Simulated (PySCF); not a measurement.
CF$_{3}$O$_{3}$S, doublet, geometry from GFN2-xTB; MP2/pcseg-0 in PySCF.

Input for PySCF:
```python
from pyscf import gto, scf, mp

mol = gto.Mole()
mol.atom = '''
    O     1.33325411   -0.33237078    1.18743051
    S     0.96999845   -0.04063179   -0.16149096
    O     1.09792580    1.29900405   -0.63653397
    O     0.91855510   -1.10694867   -1.10857983
    C    -0.98006226    0.04105335    0.16316644
    F    -1.17550676    0.98824977    1.03556612
    F    -1.33314387   -1.12618378    0.62071607
    F    -1.53995844    0.30752422   -0.98224630
'''
mol.basis = 'pcseg-0'
mol.spin = 1
mol.verbose = 4
mol.build()

mf = scf.UHF(mol)
mf.kernel()

pt = mp.MP2(mf, frozen=12)
pt.kernel()
print('E(MP2) = %.10f' % pt.e_tot)
```

Question: Predict the main parts of the log of this PySCF run.

Answer: 
```
PySCF version 2.14.0

[INPUT] verbose = 4
[INPUT] num. atoms = 8
[INPUT] num. electrons = 73
[INPUT] charge = 0
[INPUT] spin (= nelec alpha-beta = 2S) = 1
[INPUT] symmetry False subgroup None
[INPUT] Mole.unit = angstrom
[INPUT] Symbol           X                Y                Z      unit          X                Y                Z       unit  Magmom
[INPUT]  1 O      1.333254110000  -0.332370780000   1.187430510000 AA    2.519485122351  -0.628089746008   2.243918455853 Bohr   0.0
[INPUT]  2 S      0.969998450000  -0.040631790000  -0.161490960000 AA    1.833031411753  -0.076782955051  -0.305173685993 Bohr   0.0
[INPUT]  3 O      1.097925800000   1.299004050000  -0.636533970000 AA    2.074779067094   2.454761889201  -1.202874872282 Bohr   0.0
[INPUT]  4 O      0.918555100000  -1.106948670000  -1.108579830000 AA    1.735817569322  -2.091829820252  -2.094912265917 Bohr   0.0
[INPUT]  5 C     -0.980062260000   0.041053350000   0.163166440000 AA   -1.852049256422   0.077579587996   0.308339884320 Bohr   0.0
[INPUT]  6 F     -1.175506760000   0.988249770000   1.035566120000 AA   -2.221385833975   1.867521407964   1.956936350678 Bohr   0.0
[INPUT]  7 F     -1.333143870000  -1.126183780000   0.620716070000 AA   -2.519276798943  -2.128178910127   1.172983373416 Bohr   0.0
[INPUT]  8 F     -1.539958440000   0.307524220000  -0.982246300000 AA   -2.910099694812   0.581136552470  -1.856176493867 Bohr   0.0

nuclear repulsion = 562.12651489116
number of shells = 16
number of NR pGTOs = 132
number of NR cGTOs = 76
basis = pcseg-0
ecp = {}

******** <class 'pyscf.scf.uhf.UHF'> ********
method = UHF
initial guess = minao
damping factor = 0
level_shift factor = 0
DIIS = <class 'pyscf.scf.diis.CDIIS'>
diis_start_cycle = 1
diis_space = 8
diis_damp = 0
SCF conv_tol = 1e-09
SCF conv_tol_grad = None
SCF max_cycles = 50
direct_scf = True
direct_scf_tol = 1e-13
number electrons alpha = 37  beta = 36
Set gradient conv threshold to 3.16228e-05
init E= -958.37152072653

cycle= 1 E= -955.177857228835  delta_E= 3.19  |g|= 0.913  |ddm|= 2.81
cycle= 2 E= -955.457110440775  delta_E= -0.279  |g|= 0.618  |ddm|= 1.93
cycle= 3 E= -955.601183453581  delta_E= -0.144  |g|= 0.0646  |ddm|= 0.734
cycle= 4 E= -955.60475218593  delta_E= -0.00357  |g|= 0.0264  |ddm|= 0.12
cycle= 5 E= -955.605875323334  delta_E= -0.00112  |g|= 0.0111  |ddm|= 0.0906
cycle= 6 E= -955.606051853226  delta_E= -0.000177  |g|= 0.00466  |ddm|= 0.0382
cycle= 7 E= -955.606084007649  delta_E= -3.22e-05  |g|= 0.00194  |ddm|= 0.0161
cycle= 8 E= -955.606089901636  delta_E= -5.89e-06  |g|= 0.000611  |ddm|= 0.0068
cycle= 9 E= -955.606090519486  delta_E= -6.18e-07  |g|= 0.000203  |ddm|= 0.00199
cycle= 10 E= -955.606090578905  delta_E= -5.94e-08  |g|= 8.1e-05  |ddm|= 0.000457
cycle= 11 E= -955.606090589113  delta_E= -1.02e-08  |g|= 2.31e-05  |ddm|= 0.000235
cycle= 12 E= -955.606090589895  delta_E= -7.81e-10  |g|= 8.15e-06  |ddm|= 6.77e-05
Extra cycle  E= -955.60609058997  delta_E= -7.55e-11  |g|= 4.79e-06  |ddm|= 1.44e-05
converged SCF energy = -955.60609058997  <S^2> = 0.77632336  2S+1 = 2.0261524

******** <class 'pyscf.mp.ump2.UMP2'> ********
nocc = (np.int64(25), np.int64(24)), nmo = (64, 64)
frozen orbitals 12
E(UMP2) = -956.557834770598  E_corr = -0.95174418062734
E(SCS-UMP2) = -956.515978027764  E_corr = -0.90988743779394
E_corr(same-spin) = -0.267929514183308
E_corr(oppo-spin) = -0.683814666444031
E(MP2) = -956.5578347706
```
